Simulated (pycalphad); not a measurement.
Computed with pycalphad from the COST 507 light-alloy database (1999), at 1 atm. No gas phase is included, though pure Mg would boil below 1650 K. The data set is of 1999 and partly superseded. Diffusion is slow at the low end, where real alloys seldom reach equilibrium.

How does the equilibrium phase assembly of Al-12.1Cu-79.2Mg (at.%) change on cooling from 1650 K to 350 K?


| T (K) | phases above | phases below |
|---|---|---|
| 827.2 | LIQUID | LAVES_C15 + LIQUID |
| 801.5 | LAVES_C15 + LIQUID | HCP_A3 + LAVES_C15 |
| 600.1 | HCP_A3 + LAVES_C15 | HCP_A3 + LAVES_C15 + LAVES_C36 |
Changes were sought between steps of 25 K, so a narrower field can be missed.

Database names, with the compositions (at.%) that they take in these runs: LAVES_C15: Cu 39-44 Mg 33 Al 23-27; LAVES_C36: Cu 35-38 Mg 33 Al 29-32. HCP_A3 is hcp.
